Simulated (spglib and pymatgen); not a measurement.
YFe$_{3}$ in P6₃/mmc

Space group P6₃/mmc (No. 194); a = b = 5.1570 Å, c = 16.0404 Å, α = β = 90.00°, γ = 120.00°

```csv
atom,site,symmetry,x,y,z
Y,4f,3m.,0.6667,0.3333,0.0369
Y,2d,-6m2,0.6667,0.3333,0.2500
Fe,12k,.m.,0.1660,0.3321,0.1296
Fe,2c,-6m2,0.3333,0.6667,0.2500
Fe,2b,-6m2,0.0000,0.0000,0.2500
Fe,2a,-3m.,0.0000,0.0000,0.0000
```

Task: What layers does a cut along (110) meet, and what is the surface unit cell?

Result: Surface mesh 8.932 Å × 16.040 Å, angle 90.0°, area 143.28 Å². The stacking repeats (up to a lateral shift) every 2.579 Å. Layers (atoms within 0.1 Å grouped), per mesh:

| layer | height (Å) | atoms | gap to next (Å) |
|---|---|---|---|
| 1 | 0.00 | Fe8 | 1.29 |
| 2 | 1.29 | Fe10 Y6 | 1.29 |

The structure is the DFT-relaxed one (GGA, GGA+U or r2SCAN) of Materials Project entry mp-1192321. Analysis: spglib and pymatgen, 0.01 Å.
